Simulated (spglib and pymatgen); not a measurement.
## Y5(Ge5Rh2)2 structure problem

Space group P4/mbm (No. 127); a = b = 12.995 Å, c = 4.290 Å, α = β = γ = 90.00°

```csv
atom,site,symmetry,x,y,z
Y,2a,4/m..,0.0000,0.0000,0.0000
Y,4h,m.2m,0.1749,0.3251,0.5000
Y,4h,m.2m,0.3874,0.1126,0.5000
Ge,4g,m.2m,0.0672,0.4328,0.0000
Ge,8i,m..,0.2008,0.1616,0.0000
Ge,8j,m..,0.0028,0.1586,0.5000
Rh,8i,m..,0.0212,0.2447,0.0000
```

Primitive lattice vectors (Å):
```
12.9955   0.0000   0.0000
 0.0000  12.9955   0.0000
 0.0000   0.0000   4.2895
```

Q: Compute the reciprocal basis b1, b2, b3 (a_i·b_j = 2π δ_ij).

A: rows in 1/Å:
```
0.4835  0.0000  0.0000
0.0000  0.4835  0.0000
0.0000  0.0000  1.4648
```

Zone volume 0.3424 Å⁻³.

Q: Reduce the Γ-centred 3×3×8 Monkhorst–Pack mesh by symmetry and time reversal: how many points are left?

A: 15 of 72.

Structure: Materials Project mp-1198948, relaxed with DFT. Worked out with spglib and pymatgen to 0.01 Å.
